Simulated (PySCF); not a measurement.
Gas-phase reaction: InH3 + 2 HCl + O2 = InHCl2 + 2 H2O

Computed with PySCF and rigid-rotor harmonic-oscillator thermochemistry at 1 bar. † marks an energy on the PBE0/def2-TZVP geometry and frequencies. MP2 freezes the core. Open shells (unrestricted): O2 (multiplicity 3); the rest are closed-shell singlets. B3LYP is the form with VWN-RPA correlation. In: scalar-relativistic def2 core potential, no spin-orbit coupling. InH3, InHCl2: computed as isolated molecules; such fragments, hydroxides, amides, oligomers or adducts are transient or little studied in the gas. MP2 isn't extrapolated to the basis-set limit; its ΔH°(298 K) is -644.3 kJ in def2-SVP and -712.7 kJ in def2-TZVPP. The harmonic model lacks anharmonicity and excited electronic states, which grow with temperature; levels with a mode under 35 cm⁻¹ are left out. Soft modes under 120 cm⁻¹ make the harmonic entropy rough for InHCl2.

ΔH° and ΔS° at 298 K: B3LYP/def2-TZVP† -631 kJ, -117 J/K; BLYP/def2-TZVP† -604 kJ, -117 J/K; MP2/def2-SVP† -644 kJ, -117 J/K; MP2/def2-TZVPP† -713 kJ, -117 J/K; PBE0/def2-SVP† -611 kJ, -117 J/K; r2SCAN/def2-TZVP† -637 kJ, -117 J/K.

Question: With the heat capacities included, give log10 K (1 bar) at 600, 800, 1200, 1800, 2500 K from B3LYP/def2-TZVP†, BLYP/def2-TZVP†, MP2/def2-SVP†, MP2/def2-TZVPP†, PBE0/def2-SVP†, r2SCAN/def2-TZVP†.

Answer: 
```tsv
T (K)	B3LYP/def2-TZVP†	BLYP/def2-TZVP†	MP2/def2-SVP†	MP2/def2-TZVPP†	PBE0/def2-SVP†	r2SCAN/def2-TZVP†
600	48.8	46.5	50.0	55.9	47.1	49.3
800	35.0	33.3	35.9	40.4	33.8	35.5
1200	21.2	20.1	21.8	24.8	20.4	21.5
1800	12.0	11.2	12.4	14.4	11.4	12.2
2500	6.8	6.2	7.1	8.5	6.4	6.9
```
